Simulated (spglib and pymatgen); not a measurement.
Film: Ba(AlGa)2, I4/mmm (No. 139), a = b = 4.5018 Å, c = 11.1213 Å, α = β = γ = 90.00°.

Substrate: ZnO, P6₃mc (No. 186), a = b = 3.2373 Å, c = 5.2221 Å, α = β = 90.00°, γ = 120.00°; face (001).

Task: Find a small coincidence cell for low-index faces of Ba(AlGa)2 on ZnO (001), and its misfit.

Result: Several could match; the one computed here: lattice matching after Zur and McGill, cells up to 250 Å², about 3 % in length and 1 % in angle, strain as put on the film; geometry alone, chemistry at the interface ignored.

```json
[
 {"film face": "(001)", "film meshes": "7", "substrate meshes": "16", "area (Å²)": "145.2", "side 1 (Å)": "6.47", "side 2 (Å)": "22.66", "angle (°)": "81.8", "strain 1 (%)": "+1.7", "strain 2 (%)": "+0.7"},
 {"film face": "(100)", "film meshes": "none", "substrate meshes": "–", "area (Å²)": "–", "side 1 (Å)": "–", "side 2 (Å)": "–", "angle (°)": "–", "strain 1 (%)": "–", "strain 2 (%)": "–"},
 {"film face": "(110)", "film meshes": "1", "substrate meshes": "4", "area (Å²)": "36.3", "side 1 (Å)": "6.47", "side 2 (Å)": "6.47", "angle (°)": "60.0", "strain 1 (%)": "+1.7", "strain 2 (%)": "+1.1"},
 {"film face": "(101)", "film meshes": "4", "substrate meshes": "12", "area (Å²)": "108.9", "side 1 (Å)": "6.47", "side 2 (Å)": "16.82", "angle (°)": "90.0", "strain 1 (%)": "+1.1", "strain 2 (%)": "-0.2"}
]
```

ZnO: Coordinates from mp-2133 of the Materials Project (computed, not measured).

Structure: Materials Project mp-1207061, relaxed with DFT. By spglib and pymatgen, symprec 0.01 Å.
